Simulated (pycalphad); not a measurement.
Effect of Sn content in Al-Sn

CALPHAD calculation (pycalphad, COST 507 light-alloy database (1999)), 1 atm. These are 1990s assessments: newer ones move some temperatures and phases. Phase fractions are per mole of atoms.

| alloy | liquidus (°C) | first solid | solidus (°C) | phases at 87 °C |
|---|---|---|---|---|
| Al-3.218Sn (wt.%) | 656 | fcc | 229 | fcc 0.99, bct (Sn) 0.01 |
| Al-12.01Sn (wt.%) | 643 | fcc | 229 | fcc 0.97, bct (Sn) 0.03 |
| Al-17.2Sn (wt.%) | 635 | fcc | 229 | fcc 0.95, bct (Sn) 0.05 |
| Al-21.99Sn (wt.%) | 629 | fcc | 229 | fcc 0.94, bct (Sn) 0.06 |
| Al-30.4Sn (wt.%) | (withheld) | fcc | 229 | (withheld) |
| Al-37.59Sn (wt.%) | 610 | fcc | 229 | fcc 0.88, bct (Sn) 0.12 |

Complete the blanks.


- Al-30.4Sn (wt.%), liquidus (°C): 618
- Al-30.4Sn (wt.%), phases at 87 °C: fcc 0.91, bct (Sn) 0.09
